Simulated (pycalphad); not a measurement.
## Effect of Al content in Mn-Al

Source of the numbers: pycalphad with the COST 507 light-alloy database (1999); pressure 1 atm. The database dates from 1999; later assessments differ in places, in temperatures and in the compounds included. Amounts are mole fractions of atoms.

```json
[
 {"alloy": "Mn-19.78Al (at.%)", "liquidus (°C)": "1309", "first solid": "bcc", "solidus (°C)": "1309", "phases at 727 °C": "β-Mn 1.00"},
 {"alloy": "Mn-39.55Al (at.%)", "liquidus (°C)": "___", "first solid": "bcc", "solidus (°C)": "___", "phases at 727 °C": "β-Mn 1.00"},
 {"alloy": "Mn-59.33Al (at.%)", "liquidus (°C)": "1152", "first solid": "AL8MN5_D810", "solidus (°C)": "1077", "phases at 727 °C": "AL8MN5_D810 1.00"},
 {"alloy": "Mn-79.1Al (at.%)", "liquidus (°C)": "994", "first solid": "AL8MN5_D810", "solidus (°C)": "920", "phases at 727 °C": "AL4MN 0.87, AL11MN4 0.13"}
]
```

Problem. Fill in the missing entries.

Solution. 
- Mn-39.55Al (at.%), liquidus (°C): 1256
- Mn-39.55Al (at.%), solidus (°C): 1225

Database names, with the compositions (at.%) that they take in these runs: AL8MN5_D810: Al 57-59 Mn 41-43; AL11MN4: Al 73 Mn 27; AL4MN: Al 80 Mn 20.
